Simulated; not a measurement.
# Gate voltage at the highest density: 2H-HfBr2 monolayer

A layer charged from two gates alike needs a voltage that grows with the carrier density; the slope is e over the total capacitance.

**Method.** Plane waves with PAW datasets (the program's set soft_2), PBE-D3(BJ); isolated slab, charged sheets 5 Å from the outer atoms behind model barriers, atoms held, Fermi-Dirac smearing of 0.02585 eV. The voltage is that of the gates (their mean) against the layer's Fermi level, from the uncharged case, which has a gap of 0.82 eV.

| run | added electrons (10¹³ per cm²) | gate voltage (V) |
| --- | --- | --- |
| run 1 | 1.00 | 0.74 |
| run 2 | 3.00 | 1.46 |
| run 3 | 6.00 | 2.51 |
| run 4 | 10.00 | ? |

Q: Estimate the withheld value from the rows shown.

A least-squares line through the 3 rows shown has slope 0.3537 and intercept 0.3910; no row lies more than 0.01 V off it. The capacitance is 1.602/0.3537 = 4.53 µF/cm², against 3.54 µF/cm² for plates 5 Å apart in vacuum on both sides; it is the larger, as where the added charge has its centre outside the outer atoms (not examined here). The intercept is mostly the shift of the Fermi level from inside the gap to the band edge. At 10.00 it gives 0.3537 × 10.00 + 0.3910 = 3.93 V, beyond the rows fitted. Rounding and scatter of the rows alone allow about ±0.021 V there.

The run itself gives 3.85 V: a miss of −0.08 V, or 2.1 % of the value. The capacitance rises a little towards the highest density.

**Limits.** The gates are model sheets, not atoms, and low densities sample few k-points. Spin-orbit coupling is left out, which changes the bands of elements this heavy.

Wall times in the study that this comes from, which may hold more runs than are used here (PBE-D3(BJ), HfBr2, 3 atoms, cutoff 420 eV), all on 4 threads of Arm Neoverse V1, shared host:

| run | charge | k-mesh | wall time |
| --- | --- | --- | --- |
| cell relaxation | 0 | 12×12×1 | 36 s |
| SCF, bands and DOS | 0 | 42×42×1 | 66 s |
| SCF and bands | -0.01038 | 42×42×1 | 64 s |
| SCF and bands | -0.031142 | 42×42×1 | 64 s |
| SCF and bands | -0.062286 | 42×42×1 | 66 s |
| SCF and bands | -0.10381 | 42×42×1 | 65 s |
| SCF and bands | +0.01038 | 42×42×1 | 68 s |
| SCF and bands | +0.031142 | 42×42×1 | 69 s |
| SCF, bands and DOS | +0.062286 | 42×42×1 | 81 s |
| SCF, bands and DOS | +0.10381 | 42×42×1 | 75 s |
